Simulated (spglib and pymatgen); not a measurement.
```
CELL_PARAMETERS angstrom
     11.46917    -3.39110     0.00000
     11.46917     3.39110     0.00000
     -1.11090     0.00000     8.98300
ATOMIC_POSITIONS crystal
  K  0.31340 0.57160 0.30230
  K  0.42840 0.68660 0.69770
  K  0.55410 0.81770 0.12070
  K  0.18230 0.44590 0.87930
  Sm 0.72910 0.95030 0.46660
  Sm 0.04970 0.27090 0.53340
  P  0.12220 0.42240 0.29280
  P  0.57760 0.87780 0.70720
  P  0.85520 0.11460 0.61300
  P  0.88540 0.14480 0.38700
  S  0.92760 0.19060 0.75670
  S  0.80940 0.07240 0.24330
  S  0.07710 0.49430 0.51900
  S  0.50570 0.92290 0.48100
  S  0.30620 0.07460 0.80480
  S  0.92540 0.69380 0.19520
  S  0.78310 0.58770 0.76930
  S  0.41230 0.21690 0.23070
  S  0.18410 0.94730 0.38360
  S  0.05270 0.81590 0.61640
  S  0.05040 0.31760 0.23060
  S  0.68240 0.94960 0.76940
  S  0.56130 0.30150 0.61170
  S  0.69850 0.43870 0.38830
```

Task: Convert this structure to an XYZ file.

Result: 
```xyz
24
Lattice="11.4692 -3.3911 0.0000 11.4692 3.3911 0.0000 -1.1109 0.0000 8.9830" Properties=species:S:1:pos:R:3 pbc="T T T"
K      9.8144     0.8756     2.7156
K     12.0131     0.8756     6.2674
K     15.5993     0.8939     1.0842
K      6.2281     0.8939     7.8988
Sm    18.7430     0.7501     4.1915
Sm     3.0845     0.7501     4.7915
P      5.9208     1.0180     2.6302
P     15.9066     1.0180     6.3528
P     10.4418    -2.5114     5.5066
P     11.3856    -2.5114     3.4764
S     11.9842    -2.4992     6.7974
S      9.8432    -2.4992     2.1856
S      5.9769     1.4148     4.6622
S     15.8505     1.4148     4.3208
S      3.4734    -0.7854     7.2295
S     18.3540    -0.7854     1.7535
S     14.8673    -0.6626     6.9106
S      6.9601    -0.6626     2.0724
S     12.5501     2.5881     3.4459
S      9.2774     2.5881     5.5371
S      3.9645     0.9061     2.0715
S     17.8630     0.9061     6.9115
S      9.2161    -0.8810     5.4949
S     12.6114    -0.8810     3.4881
```

Structure: Materials Project mp-555587, relaxed with DFT. Analysis: spglib and pymatgen, 0.01 Å.
